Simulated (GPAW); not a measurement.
GPAW run on a (110) slab of Na (cut from a parent of space group no. 229; 2 atoms in the cell): self-consistent single point.

Level of theory: PBE, GPAW PAW datasets PBE (gpaw-data 1.0.1) (plane waves; GPAW).

The change in words: vacuum of 7 angstrom (first run: 14 Å). Reference geometry:
```
Na
1.0
    3.70771     0.00000     0.00000
   -4.94362     3.49567     0.00000
    0.00000     0.00000    17.02728
Na
2
Cartesian
  1.23591   1.74783   7.00000
  0.00000   0.00000  10.02728
```

Reference input (self-consistent single point, DFT PBE, plane waves, GPAW PAW datasets PBE (gpaw-data 1.0.1)): mode = pw; ecut = 850 eV; xc = PBE; kpts = 7 7 1; mesh shift (steps) = 0 0 0; occupations.name = fermi-dirac; occupations.width = 0.1 eV; nbands = -10; convergence.forces = 0.001 eV/Å; symmetry.symmorphic = false; symmetry.tolerance = 0.0005; maxiter = 150. This run's input differs from it in these lines:

```diff
@@ -7,5 +7,5 @@
                     [-4.943619, 3.495667, 0.000000],
-                    [0.000000, 0.000000, 17.027281]],
-              scaled_positions=[[1.000000, 0.500000, 0.411105],
-                                [0.000000, 0.000000, 0.588895]],
+                    [0.000000, 0.000000, 10.027280]],
+              scaled_positions=[[0.000000, 0.500000, 0.349048],
+                                [0.000000, 0.000000, 0.650952]],
               pbc=True)
```

Output, abridged:

```
     iter     time        total  log10-change:
                         energy   eigst   dens  force
iter:   1 --:--:--    -2.305405
iter:   2 --:--:--    -2.300459   -1.69  -1.50
iter:   3 --:--:--    -2.274347   -2.33  -1.54
iter:   4 --:--:--    -2.275206   -3.28  -1.88
iter:   5 --:--:--    -2.275452c  -3.17  -1.91
iter:   6 --:--:--    -2.274880c  -4.49  -2.80
iter:   7 --:--:--    -2.273875c  -4.20  -2.96
iter:   8 --:--:--    -2.273864c  -5.61  -3.33
iter:   9 --:--:--    -2.273865c  -6.56  -3.55
iter:  10 --:--:--    -2.273862c  -6.33  -3.58
iter:  11 --:--:--    -2.273862c  -7.05  -4.50c
iter:  12 --:--:--    -2.273862c  -8.11c -4.69c
iter:  13 --:--:--    -2.273862c  -8.84c -4.72c -3.41c
Converged after 13 iterations.

Dipole moment: (0.000000, -0.000000, -0.000000) |e|*Ang

Energy contributions relative to reference atoms: (reference = -8837.220995)

Kinetic:         +1.465164
Potential:       -1.390578
External:        +0.000000
XC:              -2.266732
Entropy (-ST):   -0.037753
Local:           -0.062840
SIC:             +0.000000
--------------------------
Free energy:     -2.292739
Extrapolated:    -2.273862

Showing only first 2 kpts
 Kpt  Band  Eigenvalues  Occupancy
  0     5    -26.01709    2.00000
  0     6     -3.51982    2.00000
  0     7     -1.85868    1.99989
  0     8     -0.46308    0.03193

  1     5    -26.01900    2.00000
  1     6     -3.17673    2.00000
  1     7     -1.51904    1.99681
  1     8     -0.13962    0.00128

Fermi level: -0.87520

No gap
No difference between direct/indirect transitions
Energy (eV): -2.273862

Forces in eV/Ang:
  0 Na    0.00000    0.00000    0.07681
  1 Na    0.00000    0.00000   -0.07681

Stress tensor:
     0.002191     0.001449     0.000000
     0.001449     0.003216     0.000000
     0.000000     0.000000    -0.000221
Stress (GPa, Voigt): [ 0.3511  0.5153 -0.0355  0.      0.      0.2322]
```

The run converged in 13 iterations. GPAW prints stress with tension positive. Against the reference run the free energy rises by 19.6 meV/atom and the largest force goes from 0.059 to 0.077 eV/Å. The full log also holds: “site-packages/gpaw/utilities/gpts.py:44: UserWarning: Initial realspace grid (25,42,70) inconsistent with symmetries.”. The full log also holds: “site-packages/gpaw/utilities/gpts.py:71: UserWarning: Using symmetrized grid: (42,42,70).”.

The starting cell has typed, rounded lattice constants, without a prior relaxation at this level. The slab is cut from that crystal, and its faces are unrelaxed. Its lattice was rescaled by up to half a per cent.

Cost on one core of a shared machine: roughly 80 s.
